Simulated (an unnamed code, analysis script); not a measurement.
# Easy axis and orbital moments of a free-standing triangular Re monolayer, spacing 3.288 Å

Wanted: the easy axis, the anisotropy energy and the orbital moments of a free-standing triangular Re monolayer, spacing 3.288 Å, with the cost of each level.

Calculated with the unnamed code; LDA, PAW set soft_1 (files made for PBE).

**1. The structure**

The cell holds 1 atom: 1 Re. Cell: a = 3.288 Å, b = 3.288 Å, c = 14.000 Å, α = 90.0°, β = 90.0°, γ = 120.0°. An idealised lattice of chosen spacing, in vacuum. Vacuum lies along c.

**2. The collinear state**

First a free collinear run, to see which state the typed moments lead to.

Contents of input.yaml:

```yaml
crystal:
  lattice:
    - [3.288, 0.0, 0.0]
    - [-1.644, 2.847492, 0.0]
    - [0.0, 0.0, 14.0]
  atoms:
    - { symbol: Re, position: [0.0, 0.0, 0.5], spin: 1.0 }
magnetization:
  spin_polarized: true
kpoints:
  mp_grid: { grid: [8, 8, 1] }
hamiltonian:
  xc: lda
  pseudopotentials: { kind: paw, paw: { folder: soft_1 }, xc_functional: pbe }
scf:
  occupations: { method: fermi_dirac, width: 0.1 }
  max_iter: 120
  convergence: { dr2_threshold: 1.0e-08 }
  lower_state_search: "off"
```

On the command line:

```console
$ dft run input.yaml --threads 4 --pin off --max-ram 8192MiB --backend cpu --events-out ev --progress --plain --runs-dir out
```

Numbers of over 12 decimals in the logs are rounded to 6 here.

The program printed:

```text
Engine: dft, x86_64-unknown-linux-gnu
Pseudopotentials: kind: paw
Pseudopotential: Re, paw, valence charge 15, recommended cutoff 420 eV (normal), soft_1/Re.paw
Functional definition: SPW92
  exchange = slater_x
  correlation = pw_c
Crystal: 1 atoms, lattice volume = 131.076 Å³
Basis set: ecut = 420 eV, 2627 PW (Γ)
Bands: 12, of which v1, the nominal top of the filled ones, is band 8 counted from 1 (7 counted from 0)
Symmetry: 24 space group operations
Space group: P6/mmm (ITA 191), of the structure as read, at distance tolerance 5.1e-5 Å
Magnetic group: BNS 191.233 (UNI 1463), of the structure as read, at distance tolerance 5.1e-5 Å
k-points: 10 of 64
Non-local potential: Re, projectors of the file, l = 0: 3, l = 1: 2, l = 2: 2, l = 3: 1
PAW form: soft (Blöchl's): semilocal exchange-correlation on the pseudo side does not see the compensation charge
PAW frozen core: Re, regenerated for the run's functional, and the local potential with it (the file was generated under x = pbe(κ = 0.804, μ = 0.219515), c = pbe(β = 0.066725))
PAW one-centre angular grid: Re, 590 points (default); XC on 64 Gauss nodes
Initial density: superposition of atomic densities (neutral atoms: chi_scale 0, normalization atom)
Starting moments: Σ|m| = 1 μB on 1 of 1 site
Initial wavefunctions: pseudopotential atomic-orbital guess
Functional: x = slater, c = lda
SCF iter   1: F=—  HF=-10601.838987 eV  |F-HF|=—  |Δ(HF+E_count)|=         —  Δρ=1.43e-2 (↑1.43e-2 ↓1.24e-2)  dr2=5.27e-1  dr2_m=1.43e-1  M=0.948 μB ∫|m|=0.948 μB  β_m=0.30  ethr=3.10e-3  ⟨swp⟩=5.5  Hψ=1367  notcnv=0
preconditioner: auto → LDOS  [metal: Δε(μ)=0.001 eV  Ē_g=4.178 eV  σ=0.100 eV  W_gap=0.00  n_scr=8 (ndim 8)  ℏωp=8.6 eV  f_vac=0.662  D(μ)=4.85/eV (n_scr^D=52)]
spin=Collinear: LDOS preconditioning applied to the charge; magnetization (m = ρ↑ − ρ↓) channel mixes plain (no charge-response kernel on spin).
SCF iter   2: F=—  HF=-10601.791658 eV  |F-HF|=—  |Δ(HF+E_count)|=   4.73e-2  Δρ=1.09e-2 (↑1.09e-2 ↓8.63e-3)  dr2=1.98e-1  dr2_m=8.52e-2  M=1.051 μB ∫|m|=1.051 μB  β_m=1.00  ethr=3.10e-3  ⟨swp⟩=1.0  Hψ=400  notcnv=0
SCF iter   3: F=—  HF=-10601.832228 eV  |F-HF|=—  |Δ(HF+E_count)|=   4.06e-2  Δρ=5.85e-3 (↑5.19e-3 ↓5.85e-3)  dr2=3.63e-2  dr2_m=2.96e-2  M=1.324 μB ∫|m|=1.324 μB  β_m=1.00  ethr=1.32e-3  ⟨swp⟩=2.8  Hψ=387  notcnv=0
SCF iter   4: F=—  HF=-10601.866856 eV  |F-HF|=—  |Δ(HF+E_count)|=   3.46e-2  Δρ=4.51e-3 (↑4.51e-3 ↓4.21e-3)  dr2=1.33e-2  dr2_m=1.81e-2  M=1.592 μB ∫|m|=1.592 μB  β_m=1.00  ethr=2.42e-4  ⟨swp⟩=2.6  Hψ=437  notcnv=0
SCF iter   5: F=—  HF=-10601.886019 eV  |F-HF|=—  |Δ(HF+E_count)|=   1.92e-2  Δρ=3.28e-3 (↑3.28e-3 ↓2.61e-3)  dr2=2.39e-3  dr2_m=9.90e-3  M=1.795 μB ∫|m|=1.795 μB  β_m=1.00  ethr=8.89e-5  ⟨swp⟩=2.0  Hψ=431  notcnv=0
SCF iter   6: F=—  HF=-10601.897243 eV  |F-HF|=—  |Δ(HF+E_count)|=   1.12e-2  Δρ=2.65e-3 (↑2.65e-3 ↓2.04e-3)  dr2=1.86e-3  dr2_m=6.37e-3  M=1.965 μB ∫|m|=1.965 μB  β_m=1.00  ethr=1.60e-5  ⟨swp⟩=2.3  Hψ=373  notcnv=0
SCF iter   7: F=—  HF=-10601.905106 eV  |F-HF|=—  |Δ(HF+E_count)|=   7.86e-3  Δρ=1.98e-3 (↑1.98e-3 ↓1.57e-3)  dr2=1.45e-3  dr2_m=3.69e-3  M=2.096 μB ∫|m|=2.097 μB  β_m=1.00  ethr=1.24e-5  ⟨swp⟩=1.6  Hψ=276  notcnv=0
SCF iter   8: F=—  HF=-10601.910241 eV  |F-HF|=—  |Δ(HF+E_count)|=   5.14e-3  Δρ=1.51e-3 (↑1.51e-3 ↓1.17e-3)  dr2=4.60e-4  dr2_m=2.09e-3  M=2.195 μB ∫|m|=2.196 μB  β_m=0.30  ethr=9.65e-6  ⟨swp⟩=2.2  Hψ=341  notcnv=0
Mixer restart at iter 8: flushing history
spin-set hold released at iteration 8 (site moments contracting): the magnetisation degrees of freedom join the quasi-Newton model from the next iteration; the mixer history was flushed
SCF iter   9: F=—  HF=-10601.912847 eV  |F-HF|=—  |Δ(HF+E_count)|=   2.61e-3  Δρ=1.47e-3 (↑1.47e-3 ↓1.14e-3)  dr2=3.94e-4  dr2_m=2.01e-3  M=2.224 μB ∫|m|=2.224 μB  β_m=0.47  ethr=3.07e-6  ⟨swp⟩=1.1  Hψ=241  notcnv=0
SCF iter  10: F=—  HF=-10601.917857 eV  |F-HF|=—  |Δ(HF+E_count)|=   5.01e-3  Δρ=1.18e-3 (↑1.18e-3 ↓9.15e-4)  dr2=2.62e-4  dr2_m=1.30e-3  M=2.337 μB ∫|m|=2.337 μB  β_m=0.54  ethr=2.63e-6  ⟨swp⟩=2.5  Hψ=378  notcnv=0
SCF iter  11: F=—  HF=-10601.920575 eV  |F-HF|=—  |Δ(HF+E_count)|=   2.72e-3  Δρ=5.96e-4 (↑5.96e-4 ↓4.88e-4)  dr2=1.68e-4  dr2_m=3.22e-4  M=2.481 μB ∫|m|=2.482 μB  β_m=0.68  ethr=1.74e-6  ⟨swp⟩=2.0  Hψ=415  notcnv=0
SCF iter  12: F=—  HF=-10601.921654 eV  |F-HF|=—  |Δ(HF+E_count)|=   1.08e-3  Δρ=1.79e-4 (↑1.77e-4 ↓1.79e-4)  dr2=1.74e-5  dr2_m=3.44e-5  M=2.620 μB ∫|m|=2.621 μB  β_m=0.84  ethr=1.12e-6  ⟨swp⟩=2.3  Hψ=425  notcnv=0
SCF iter  13: F=—  HF=-10601.921805 eV  |F-HF|=—  |Δ(HF+E_count)|=   1.52e-4  Δρ=7.40e-5 (↑5.54e-5 ↓7.40e-5)  dr2=3.26e-6  dr2_m=4.29e-6  M=2.677 μB ∫|m|=2.677 μB  β_m=0.92  ethr=1.16e-7  ⟨swp⟩=2.4  Hψ=434  notcnv=0
SCF iter  14: F=—  HF=-10601.921830 eV  |F-HF|=—  |Δ(HF+E_count)|=   2.43e-5  Δρ=1.72e-5 (↑1.72e-5 ↓1.04e-5)  dr2=1.54e-7  dr2_m=1.88e-7  M=2.709 μB ∫|m|=2.709 μB  β_m=0.96  ethr=2.17e-8  ⟨swp⟩=2.6  Hψ=441  notcnv=0
SCF iter  15: F=—  HF=-10601.921830 eV  |F-HF|=—  |Δ(HF+E_count)|=   3.06e-7  Δρ=5.91e-6 (↑5.91e-6 ↓3.97e-6)  dr2=1.88e-8  dr2_m=2.33e-8  M=2.708 μB ∫|m|=2.708 μB  β_m=0.94  ethr=1.02e-9  ⟨swp⟩=2.1  Hψ=396  notcnv=0
iter 16 did not close the SCF: its close was put off for the exchange–correlation potential of the local minority spin (scf_convergence_deferred on its scf_iter line)
SCF iter  16: F=-10601.921830 eV  HF=-10601.921830 eV  |F-HF|=5.82e-10  |Δ(HF+E_count)|=   1.04e-7  Δρ=6.34e-7 (↑5.22e-7 ↓6.34e-7)  dr2=2.42e-9  dr2_m=7.69e-11  M=2.706 μB ∫|m|=2.706 μB  β_m=0.97  ethr=6.67e-11  ⟨swp⟩=3.1  Hψ=580  notcnv=0
SCF iter  17: F=-10601.921830 eV  HF=-10601.921830 eV  |F-HF|=3.64e-12  |Δ(HF+E_count)|=   1.38e-9  Δρ=1.52e-7 (↑8.15e-8 ↓1.52e-7)  dr2=9.04e-11  dr2_m=8.88e-12  M=2.706 μB ∫|m|=2.706 μB  ethr=1.61e-11  ⟨swp⟩=1.0  Hψ=665  notcnv=0
SCF 1 converged in 17 iterations: F = -10601.921830 eV  dr2 = 9.04e-11
  greatest PAW one-centre occupation: 0.999 electrons in one spin orbital (limit 2), on the Re atom at site 0 (counted from 0), in its partial waves of l = 0
SCF converged after 17 iterations
Magnetization: 2.7058 μB (8.8529 up, 6.1471 down)
Absolute magnetization: 2.7061 μB (∫|ρ↑−ρ↓|, with the PAW one-centre terms)
Spin contamination: 0.0022 ħ² per cell (⟨S²⟩ above its minimum at these occupations)
Per-site moments (μB) at R_I (Å): [(2.266668, 1.356300)]
Free energy (F): -10601.921830 eV
Harris-Foulkes:  -10601.921830 eV  (|F-HF|=3.64e-12)
Internal energy: -10601.811696 eV  (E = F + TS)
E sigma→0 (E₀):  -10601.866763 eV
Entropy (-TS):   -0.110134 eV (-110.134 meV/atom)
Fermi energy:    -1.850128 eV
--- Per-component energies (eV) ---
  E_band       = -445.625786
  E_kinetic    = 509.153938
  E_local      = -5132.008459  (includes V_loc(G=0)·N_el)
  E_nonlocal   = 90.544413
  E_hartree    = 2260.978687
  E_xc         = -344.622570
  E_vxc        = -278.504064  (∫ρ·V_xc dr)
  E_paw        = -8446.957465  (= ΣΔE_a)
  E_vpaw       = -156.768419  (= ΣTr[D̂ρ^β])
  E_aug_tail   = 0.000054  (compensation charges beyond the density's cutoff)
  E_ewald      = 460.780537
  E_core_change = 0.319170  (= ΣΔE_core)
  E_smearing   = -0.110134  (= −TS)
  E_closure    = -0.000000  (closes the sum)
  Σ components = -10601.921830   (vs F -10601.921830, Δ=0.00e0)
```

Run time: 0.7 s. Hardware: 4 threads of Intel Xeon 6975P-C (Granite Rapids), shared host; peak memory 0.35 GiB.

Spin moment in the atom's sphere by atom:

```
atom  spin moment in the atom's sphere (μB)
 Re1                                   2.27
```

The run ends ferromagnetic, with a net moment of 2.71 μB a cell. With one Re atom carrying the moment, parallel order of its images is forced by the cell, not found.

**3. The same state on a denser mesh**

Levels at the Fermi energy are partly filled, so moments and energy differences can hang on the k-mesh, and the state is solved again on a denser one.

input.yaml, the sections that differ from step 2:

```yaml
crystal:
  lattice:
    - [3.288, 0.0, 0.0]
    - [-1.644, 2.847492, 0.0]
    - [0.0, 0.0, 14.0]
  atoms:
    - { symbol: Re, position: [0.0, 0.0, 0.5], spin: 2.27 }
kpoints:
  mp_grid: { grid: [19, 19, 1] }
basis:
  ecutwfc: 420.0
checkpoint:
  read: start
  write: ck
  compress: false
  write_wavefunctions: false
  write_every: 100000
# magnetization, hamiltonian, scf: as in step 2
```

The program printed:

```text
[...]
Magnetization: 2.3722 μB (8.6861 up, 6.3139 down)
Absolute magnetization: 2.3725 μB (∫|ρ↑−ρ↓|, with the PAW one-centre terms)
[...]
Per-site moments (μB) at R_I (Å): [(2.004750, 1.356300)]
Free energy (F): -10601.925980 eV
[...]
Internal energy: -10601.818706 eV  (E = F + TS)
E sigma→0 (E₀):  -10601.872343 eV
Entropy (-TS):   -0.107275 eV (-107.275 meV/atom)
Fermi energy:    -1.902294 eV
[...]
[key lines of the parts left out:]
SCF converged after 10 iterations
```

Run time: 1.3 s. Hardware: 4 threads; peak memory 0.44 GiB; 4.2 s of CPU time.

Spin moment in the atom's sphere by atom:

```csv
atom,spin moment in the atom's sphere (μB)
Re1,2.00
```

The run ends ferromagnetic, with a net moment of 2.37 μB a cell, against 2.71 μB on the first mesh.

The folder named start holds the saved collinear state.

**4. Moments along the normal, mesh 13×13×1**

Spin–orbit coupling ties the moments to the lattice. One self-consistent run is made for each direction, alike in all else, and the energies are subtracted.

input.yaml, the sections that differ from step 3:

```yaml
crystal:
  lattice:
    - [3.288, 0.0, 0.0]
    - [-1.644, 2.847492, 0.0]
    - [0.0, 0.0, 14.0]
  atoms:
    - { symbol: Re, position: [0.0, 0.0, 0.5], spin: 2.0, spin_axis: [0.0, 0.0, 1.0] }
kpoints:
  mp_grid: { grid: [13, 13, 1] }
hamiltonian:
  xc: lda
  pseudopotentials: { kind: paw_fr, paw: { folder: soft_1 }, xc_functional: pbe }
magnetization:
  noncollinear: true
  spin_orbit: true
output:
  hubbard: { sites: [{ species: Re, l: d }] }
# scf, basis: as in step 3
# checkpoint: removed
```

On the command line:

```console
$ dft run input.yaml --threads 1 --pin off --max-ram 2048MiB --backend cpu --events-out ev --progress --plain --runs-dir out
```

The program printed:

```text
[...]
Crystal: 1 atoms, lattice volume = 131.076 Å³
Basis set: ecut = 420 eV, 2627 PW (Γ)
Bands: 24, of which v1, the nominal top of the filled ones, is band 15 counted from 1 (14 counted from 0)
Symmetry: 12 space group operations + 12 with time reversal
[...]
k-points: 21 of 169 (time reversal used)
Projection manifold: j_resolved (fully-relativistic pseudo-atomic orbitals)
[...]
Starting moments: Σ|m| = 2 μB on 1 of 1 site
[...]
SCF iter  23: F=-10627.947896 eV  HF=-10627.947896 eV  |F-HF|=3.64e-12  |Δ(HF+E_count)|=  7.28e-12  Δρ=4.85e-9  dr2=1.96e-14  dr2_m=8.75e-15  ethr=1.00e-12  |M|=1.81e0 ∫|m|=1.82e0 μB  |m|>n=8.7e-3 m-floor=0.0e0 τ_xc=6.8e-18  ⟨swp⟩=1.0  Hψ=1081  notcnv=0
SCF 1 converged in 23 iterations: F = -10627.947896 eV  dr2 = 1.96e-14
[...]
SCF converged after 23 iterations
Magnetization: |M| = 1.8124 μB,  M = (+0.0000, -0.0000, +1.8124) μB
Absolute magnetization: 1.8241 μB (∫|m|, with the PAW one-centre terms)
  site 0: m = (+0.0000, -0.0000, +1.5395) μB, |m| = 1.5395 μB  (R = 1.36 Å)
Free energy (F): -10627.947896 eV
[...]
Internal energy: -10627.849925 eV  (E = F + TS)
E sigma→0 (E₀):  -10627.898911 eV
Entropy (-TS):   -0.097971 eV (-97.971 meV/atom)
Fermi energy:    -1.977308 eV
[...]
--- Band table (eV; the first three rows and the last of 21) ---
  k-point 0: bands = [... 11 lower, -3.1206, -2.5276, -2.3543, -2.3332, -1.7030, -1.3891, -1.2056, -0.7540, ... 5 higher]
  k-point 1: bands = [... 11 lower, -3.1182, -2.5375, -2.3702, -2.3316, -1.6874, -1.5839, -1.3073, -0.9736, ... 5 higher]
  k-point 2: bands = [... 11 lower, -3.1549, -2.6697, -2.5192, -2.1701, -1.7991, -1.5341, -1.4620, -1.2965, ... 5 higher]
  k-point 20: bands = [... 11 lower, -2.9086, -2.7294, -2.5530, -2.3090, -2.0608, -1.7034, -0.8779, 1.1860, ... 5 higher]
--- Occupation matrices: 1 shell (Löwdin-built; ε = 2.00e-2, provisional) ---
  Re0 d_5D: site group D6h (6/mmm)
  Re0 d_5D spinor Tr n = 5.6444  λ = 0.089 0.279 0.394 0.415 0.536 0.559 0.760 0.798 0.878 0.938  [z2 0.90 E1/2g(1.00) | xz 0.47 E3/2g(1.00) | x2-y2 0.50 E5/2g(1.00) | xz 0.46 E1/2g(1.00) | x2-y2 0.28 E3/2g(1.00) | x2-y2 0.50 E5/2g(1.00) | x2-y2 0.47 E3/2g(1.00) | xz 0.28 E3/2g(1.00) | xz 0.45 E1/2g(1.00) | z2 0.92 E1/2g(1.00)]
  Tr n, λ and their labels are of the run-group-symmetrised matrices; stabiliser: 24 of 48 elements of G0×{1,Θ} (closed), max defect 3.0e-15 at τ = 4.2e-3
```

Wall time 16 s (1 thread); peak memory 0.52 GiB.

It ends ferromagnetic, with 1.54 μB on the largest site. The orbital moment of Re no. 1 has a size of 0.21 μB.

Orbital moment of the d or f shell by atom:

```
atom  x (μB)  y (μB)  z (μB)   size
 Re1   0.000   0.000   0.210  0.210
```

**5. Moments in plane, along a, mesh 13×13×1**

Edit input.yaml of step 4 so:

```diff
@@ -6,3 +6,3 @@
   atoms:
-    - { symbol: Re, position: [0.0, 0.0, 0.5], spin: 2.0, spin_axis: [0.0, 0.0, 1.0] }
+    - { symbol: Re, position: [0.0, 0.0, 0.5], spin: 2.0, spin_axis: [1.0, 0.0, 0.0] }
 kpoints:
```

The program printed:

```text
[...]
Crystal: 1 atoms, lattice volume = 131.076 Å³
Basis set: ecut = 420 eV, 2627 PW (Γ)
Bands: 24, of which v1, the nominal top of the filled ones, is band 15 counted from 1 (14 counted from 0)
Symmetry: 4 space group operations + 4 with time reversal
[...]
k-points: 49 of 169
Projection manifold: j_resolved (fully-relativistic pseudo-atomic orbitals)
[...]
k-point 1: bands = [... 11 lower, -3.0248, -2.9224, -2.2901, -2.0227, -1.9417, -1.7941, -1.3704, -0.9378, ... 5 higher]
  k-point 2: bands = [... 11 lower, -3.1605, -2.8295, -2.3018, -2.2721, -2.0290, -1.6555, -1.4281, -1.3405, ... 5 higher]
  k-point 48: bands = [... 11 lower, -3.2431, -3.0949, -2.9485, -2.3247, -2.0785, -1.5525, -0.9807, 0.0832, ... 5 higher]
--- Occupation matrices: 1 shell (Löwdin-built; ε = 2.00e-2, provisional) ---
  Re0 d_5D: site group D6h (6/mmm)
[...]
[key lines of the parts left out:]
SCF converged after 24 iterations
Magnetization: |M| = 1.7043 μB,  M = (+1.7043, -0.0000, -0.0000) μB
Free energy (F): -10627.928911 eV
Fermi energy:    -1.986361 eV
```

It took 29 s on 1 thread; peak memory 0.65 GiB.

It ends ferromagnetic, with 1.44 μB on the largest site, 19.0 meV from the first direction. The orbital moment of Re no. 1 has a size of 0.19 μB.

For the largest orbital moment of the d or f shell, step 4 gave 0.210 μB; this run, with direction in plane, along a, gives 0.188 μB (-10 %).

**6. Moments in plane, across a, mesh 13×13×1**

Edit input.yaml of step 5 so:

```diff
@@ -6,3 +6,3 @@
   atoms:
-    - { symbol: Re, position: [0.0, 0.0, 0.5], spin: 2.0, spin_axis: [1.0, 0.0, 0.0] }
+    - { symbol: Re, position: [0.0, 0.0, 0.5], spin: 2.0, spin_axis: [0.0, 1.0, 0.0] }
 kpoints:
```

The program printed:

```text
[...]
Crystal: 1 atoms, lattice volume = 131.076 Å³
Basis set: ecut = 420 eV, 2627 PW (Γ)
Bands: 24, of which v1, the nominal top of the filled ones, is band 15 counted from 1 (14 counted from 0)
Symmetry: 4 space group operations + 4 with time reversal
[...]
k-points: 49 of 169
Projection manifold: j_resolved (fully-relativistic pseudo-atomic orbitals)
[...]
--- Occupation matrices: 1 shell (Löwdin-built; ε = 2.00e-2, provisional) ---
  Re0 d_5D: site group D6h (6/mmm)
  Re0 d_5D spinor Tr n = 5.6414  λ = 0.095 0.327 0.353 0.456 0.459 0.641 0.739 0.769 0.858 0.944  [z2 0.85 E1/2g(1.00) | yz 0.86 E3/2g(0.73) | xz 0.71 E3/2g(0.86) | 2× xy 0.51 E5/2g(0.95) | xz 0.59 E1/2g(0.65) | xy 0.61 E3/2g(0.83) | x2-y2 0.49 E3/2g(0.88) | yz 0.78 E1/2g(0.74) | z2 0.85 E1/2g(0.99)]
[...]
[key lines of the parts left out:]
SCF converged after 24 iterations
Magnetization: |M| = 1.7045 μB,  M = (-0.0000, +1.7045, +0.0000) μB
Free energy (F): -10627.929007 eV
Fermi energy:    -1.986798 eV
```

It took 30 s on 1 thread; peak memory 0.63 GiB.

It ends ferromagnetic, with 1.44 μB on the largest site, 18.9 meV from the first direction. The orbital moment of Re no. 1 has a size of 0.19 μB.

Between step 4 and this run (direction in plane, across a) the value for the largest orbital moment of the d or f shell moves from 0.210 μB to 0.190 μB (-9 %).

**7. Moments along the normal, mesh 19×19×1**

The anisotropy is a small difference of large sums over k, so the mesh is changed to 19×19×1.

Edit input.yaml of step 6 so:

```diff
@@ -6,5 +6,5 @@
   atoms:
-    - { symbol: Re, position: [0.0, 0.0, 0.5], spin: 2.0, spin_axis: [0.0, 1.0, 0.0] }
+    - { symbol: Re, position: [0.0, 0.0, 0.5], spin: 2.0, spin_axis: [0.0, 0.0, 1.0] }
 kpoints:
-  mp_grid: { grid: [13, 13, 1] }
+  mp_grid: { grid: [19, 19, 1] }
 hamiltonian:
```

The program printed:

```text
[...]
Crystal: 1 atoms, lattice volume = 131.076 Å³
Basis set: ecut = 420 eV, 2627 PW (Γ)
Bands: 24, of which v1, the nominal top of the filled ones, is band 15 counted from 1 (14 counted from 0)
Symmetry: 12 space group operations + 12 with time reversal
[...]
k-points: 40 of 361 (time reversal used)
Projection manifold: j_resolved (fully-relativistic pseudo-atomic orbitals)
[...]
k-point 1: bands = [... 11 lower, -3.1208, -2.5110, -2.3510, -2.3404, -1.6739, -1.4877, -1.2873, -0.8045, ... 5 higher]
  k-point 2: bands = [... 11 lower, -3.1297, -2.5451, -2.4071, -2.3003, -1.6984, -1.6132, -1.3134, -1.1413, ... 5 higher]
  k-point 39: bands = [... 11 lower, -2.9181, -2.7212, -2.5108, -2.3056, -2.0133, -1.7336, -0.8583, 1.1732, ... 5 higher]
--- Occupation matrices: 1 shell (Löwdin-built; ε = 2.00e-2, provisional) ---
  Re0 d_5D: site group D6h (6/mmm)
[...]
[key lines of the parts left out:]
SCF converged after 23 iterations
Magnetization: |M| = 1.8638 μB,  M = (-0.0000, +0.0000, +1.8638) μB
Free energy (F): -10627.948348 eV
Fermi energy:    -1.972880 eV
```

Elapsed: 28 s, on 1 thread; peak memory 0.61 GiB.

It ends ferromagnetic, with 1.58 μB on the largest site. The orbital moment of Re no. 1 has a size of 0.21 μB.

[end of part 1 of 2]

[Logs and program files are shortened in this print: banners, set-up blocks, solver, clock and traceback lines can be left out without a mark of their own.]

[Logs are printed without paths, hosts, clocks, repeated set-up lines and the standing remarks that a program may print on its own settings, such as how far it seeks lower states.]

[Hosts, paths, dates, database ids (printed as entryN), source tags and the programs' standing remarks are cut or masked in the printed files.]
